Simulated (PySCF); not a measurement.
Gas-phase reaction: 3 GeH3F → GeHF3 + 2 GeH2 + 4 H

Computed with PySCF and rigid-rotor harmonic-oscillator thermochemistry at 1 bar. † marks an energy on the PBE0/def2-TZVP geometry and frequencies; other levels use their own. Open shells (unrestricted): H (multiplicity 2); the rest are closed-shell singlets. B3LYP is the form with VWN-RPA correlation. Ge: all electrons, no relativistic terms. GeHF3, GeH2: computed as isolated molecules; such fragments, hydroxides, amides, oligomers or adducts are transient or little studied in the gas.

PBE0/def2-TZVP gives ΔH°(298 K) = 1152 kJ.

Q: What do ωB97M-V/def2-TZVP†, B3LYP/def2-TZVP†, PBE/def2-SVP give?

A: ωB97M-V/def2-TZVP†: 1160 kJ; B3LYP/def2-TZVP†: 1158 kJ; PBE/def2-SVP: 1128 kJ. For scale, ΔH°(298 K) is 1152 kJ at this level, 1160 kJ at ωB97M-V/def2-TZVP†, and runs from 937 to 1273 kJ over the 20 levels computed († marks an energy on the PBE0/def2-TZVP geometry).
